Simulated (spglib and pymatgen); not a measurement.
# LiCrPO4F in P-1

Space group P-1 (No. 2); a = 5.2033 Å, b = 5.3551 Å, c = 7.2840 Å, α = 106.98°, β = 108.38°, γ = 98.11°

| atom | site | symmetry | x | y | z |
|---|---|---|---|---|---|
| Li | 2i | 1 | 0.2718 | 0.6155 | 0.1895 |
| Cr | 1a | -1 | 0.0000 | 0.0000 | 0.0000 |
| Cr | 1b | -1 | 0.0000 | 0.0000 | 0.5000 |
| P | 2i | 1 | 0.6778 | 0.3574 | 0.2387 |
| O | 2i | 1 | 0.3073 | 0.3402 | 0.6573 |
| O | 2i | 1 | 0.3692 | 0.2455 | 0.0827 |
| O | 2i | 1 | 0.7457 | 0.2128 | 0.3942 |
| O | 2i | 1 | 0.8773 | 0.3339 | 0.1140 |
| F | 2i | 1 | 0.1260 | 0.9323 | 0.2632 |

Task: Expand the sites to the full conventional cell.

Result: 16 atoms, in fractional coordinates:

```tsv
atom	x	y	z
Li	0.2718	0.6155	0.1895
Li	0.7282	0.3845	0.8105
Cr	0.0000	0.0000	0.0000
Cr	0.0000	0.0000	0.5000
P	0.3222	0.6426	0.7613
P	0.6778	0.3574	0.2387
O	0.3073	0.3402	0.6573
O	0.6927	0.6598	0.3427
O	0.3692	0.2455	0.0827
O	0.6308	0.7545	0.9173
O	0.2543	0.7872	0.6058
O	0.7457	0.2128	0.3942
O	0.1227	0.6661	0.8860
O	0.8773	0.3339	0.1140
F	0.1260	0.9323	0.2632
F	0.8740	0.0677	0.7368
```

Structure: Materials Project mp-25448, relaxed with DFT. Worked out with spglib and pymatgen to 0.01 Å.
